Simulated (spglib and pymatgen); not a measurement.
```cif
data_Mg2O14P4V2
_chemical_formula_sum 'Mg2 V2 P4 O14'
_space_group_name_H-M_alt 'C2'
_space_group_IT_number 5
_space_group_name_Hall 'C 2y'
_cell_length_a 6.57967
_cell_length_b 8.52105
_cell_length_c 4.55654
_cell_angle_alpha 90.000
_cell_angle_beta 101.981
_cell_angle_gamma 90.000
loop_
_space_group_symop_operation_xyz
  'x, y, z'
  '-x, y, -z'
  'x+1/2, y+1/2, z'
  '-x+1/2, y+1/2, -z'
loop_
_atom_site_label
_atom_site_type_symbol
_atom_site_symmetry_multiplicity
_atom_site_Wyckoff_symbol
_atom_site_fract_x
_atom_site_fract_y
_atom_site_fract_z
_atom_site_occupancy
Mg1 Mg 2 a 0.00000 0.76762 0.00000 1
V1 V 2 a 0.00000 0.14206 0.00000 1
P1 P 4 c 0.21914 0.45327 0.40793 1
O1 O 4 c 0.12630 0.95261 0.28912 1
O2 O 4 c 0.22002 0.60552 0.22650 1
O3 O 4 c 0.23748 0.30545 0.22239 1
O4 O 2 b 0.50000 0.94100 0.50000 1
```

Task: List the strongest reflections for Cu Kα radiation (λ = 1.54184 Å).

Result: Simulated powder pattern, Cu Kα, λ = 1.54184 Å (kinematic, ideal powder, no thermal factors, no anomalous dispersion; the 30 strongest lines at most, above 1 %, up to 2θ = 90°):

```csv
2θ (°),I/Imax (%),hkl
17.27,16,(110)
20.85,12,(020)
28.61,57,(111)
28.99,100,(021)
30.71,59,(-2 0 1)
34.52,15,(130)
34.94,19,(220)
41.67,19,(131)
43.49,5.8,(221)
43.50,4.1,(310)
44.18,19,(-3 1 1)
44.38,7.3,(-2 0 2)
47.29,8.8,(041)
49.52,15,(-2 2 2)
53.28,4.8,(-2 4 1)
53.53,7.6,(330)
54.11,6.2,(-3 3 1)
54.75,9.2,(202)
56.62,22,(132)
57.25,8.2,(400)
60.99,5.9,(151)
61.03,7.6,(-4 2 1)
62.72,5.6,(-3 3 2)
63.08,4.3,(-2 4 2)
65.75,8.7,(060)
68.60,4.1,(113)
70.30,10,(-1 3 3)
74.31,5.5,(-2 6 1)
79.79,4.5,(-4 4 2)
83.08,4.7,(511)
```

The structure is the DFT-relaxed one (GGA, GGA+U or r2SCAN) of Materials Project entry mp-2217702. Worked out with spglib and pymatgen to 0.01 Å.
